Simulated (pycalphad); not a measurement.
Phase fractions of Al-2.69Sn (at.%)

CALPHAD calculation (pycalphad, COST 507 light-alloy database (1999)), 1 atm. The data set is of 1999 and partly superseded. Amounts are mole fractions of atoms.

```json
[
 {"T (°C)": "667", "liquid": "1.000", "fcc": "-", "bct (Sn)": "-"},
 {"T (°C)": "627", "liquid": "0.399", "fcc": "0.601", "bct (Sn)": "-"},
 {"T (°C)": "587", "liquid": "0.070", "fcc": "0.930", "bct (Sn)": "-"},
 {"T (°C)": "547", "liquid": "0.042", "fcc": "0.958", "bct (Sn)": "-"},
 {"T (°C)": "507", "liquid": "0.036", "fcc": "0.964", "bct (Sn)": "-"},
 {"T (°C)": "467", "liquid": "0.033", "fcc": "0.967", "bct (Sn)": "-"},
 {"T (°C)": "427", "liquid": "0.031", "fcc": "0.969", "bct (Sn)": "-"},
 {"T (°C)": "387", "liquid": "0.030", "fcc": "0.970", "bct (Sn)": "-"},
 {"T (°C)": "347", "liquid": "0.029", "fcc": "0.971", "bct (Sn)": "-"},
 {"T (°C)": "307", "liquid": "0.028", "fcc": "0.972", "bct (Sn)": "-"},
 {"T (°C)": "267", "liquid": "0.028", "fcc": "0.972", "bct (Sn)": "-"},
 {"T (°C)": "227", "liquid": "-", "fcc": "0.973", "bct (Sn)": "0.027"},
 {"T (°C)": "187", "liquid": "-", "fcc": "0.973", "bct (Sn)": "0.027"},
 {"T (°C)": "147", "liquid": "-", "fcc": "0.973", "bct (Sn)": "0.027"},
 {"T (°C)": "107", "liquid": "-", "fcc": "0.973", "bct (Sn)": "0.027"}
]
```
